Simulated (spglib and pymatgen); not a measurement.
Space group Pca2₁ (No. 29); a = 6.2394 Å, b = 7.2987 Å, c = 6.2203 Å, α = 90.00°, β = 90.00°, γ = 90.00°

```csv
atom,site,symmetry,x,y,z
Li,4a,1,0.2511,0.0042,0.3495
Sb,4a,1,0.0080,0.5139,0.0560
S,4a,1,0.5026,0.1517,0.0967
```

Q: Expand the sites to the full conventional cell.

A: 12 atoms, in fractional coordinates:

```csv
atom,x,y,z
Li,0.2489,0.0042,0.8495
Li,0.2511,0.0042,0.3495
Li,0.7489,0.9958,0.8495
Li,0.7511,0.9958,0.3495
Sb,0.0080,0.5139,0.0560
Sb,0.4920,0.5139,0.5560
Sb,0.5080,0.4861,0.0560
Sb,0.9920,0.4861,0.5560
S,0.0026,0.8483,0.0967
S,0.4974,0.8483,0.5967
S,0.5026,0.1517,0.0967
S,0.9974,0.1517,0.5967
```

Structure: Materials Project mp-1176579, relaxed with DFT. Worked out with spglib and pymatgen to 0.01 Å.
